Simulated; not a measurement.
A geometry optimisation was started from the structure below. [dimethyl diselenide]+ (intended: bonds 6 C–H, 2 C–Se, 1 Se–Se), torsions set: C1-Se2-Se3-C4 = 90 deg, Se2-Se3-C4-H8 = 180 deg.

```xyz
10

C      2.0065    -0.3017    -0.2418
Se     1.0158     1.3554     0.1713
Se    -0.9082     0.9754    -1.0142
C     -2.0192     0.0552     0.3345
H      3.0461    -0.1256     0.0183
H      1.9145    -0.5096    -1.3037
H      1.6082    -1.1246     0.3453
H     -2.9721    -0.1721    -0.1390
H     -2.1695     0.7112     1.1902
H     -1.5222    -0.8636     0.6390
```
Charge +1, spin multiplicity 2.

Problem. Where does a relaxation with B3LYP (VWN5)-D3(BJ)/def2-TZVP, unrestricted take it?

Solution. After 23 energy evaluations the energy has fallen by 77.3 kJ/mol and the intended bonds are there. The end point (C2h): minimum. The set torsions now read 180, 180°.

Final geometry:
```xyz
10

C      2.3724    -0.2173    -0.4031
Se     0.8427     0.3266     0.7034
Se    -0.8425    -0.3264    -0.7032
C     -2.3725     0.2173     0.4031
H      3.2466     0.0564     0.1850
H      2.3494     0.3351    -1.3386
H      2.3344    -1.2921    -0.5590
H     -3.2465    -0.0515    -0.1875
H     -2.3318     1.2913     0.5637
H     -2.3523    -0.3392     1.3363
```

At the end point <S²> = 0.75. Bonds are judged by distance (1.2 times the sum of covalent radii, 1.32 for bridging hydrogen, 1.5 where pieces are held stiffly; atoms across a flat four-ring of two O, N, S or halogen bridges, and doubly bridged s-block atoms, are not joined).
